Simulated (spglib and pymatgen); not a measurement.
Space group P-1 (No. 2); a = 3.8514 Å, b = 4.8673 Å, c = 6.2000 Å, α = 89.54°, β = 73.79°, γ = 89.89°

```tsv
atom	site	symmetry	x	y	z
Mn	2i	1	0.4919	0.1867	0.7502
C	2i	1	0.0011	0.3122	0.2499
O	2i	1	0.0082	0.5791	0.2488
O	2i	1	0.2597	0.1739	0.1159
O	2i	1	0.7337	0.1806	0.3844
```

Task: Describe the stacking of atomic layers parallel to (100) and the surface mesh of an ideal cut.

Result: Surface mesh 4.867 Å × 6.200 Å, angle 90.5°, area 30.18 Å². The stacking repeats (up to a lateral shift) every 3.698 Å. Layers (atoms within 0.1 Å grouped), per mesh:

```json
[
 {"layer": "1", "height (Å)": "0.03", "atoms": "O2 C2", "gap to next (Å)": "0.97"},
 {"layer": "2", "height (Å)": "1.00", "atoms": "O2", "gap to next (Å)": "0.88"},
 {"layer": "3", "height (Å)": "1.88", "atoms": "Mn2", "gap to next (Å)": "0.88"},
 {"layer": "4", "height (Å)": "2.76", "atoms": "O2", "gap to next (Å)": "0.97"}
]
```

The structure is the DFT-relaxed one (GGA, GGA+U or r2SCAN) of Materials Project entry mp-1078473. By spglib and pymatgen, symprec 0.01 Å.
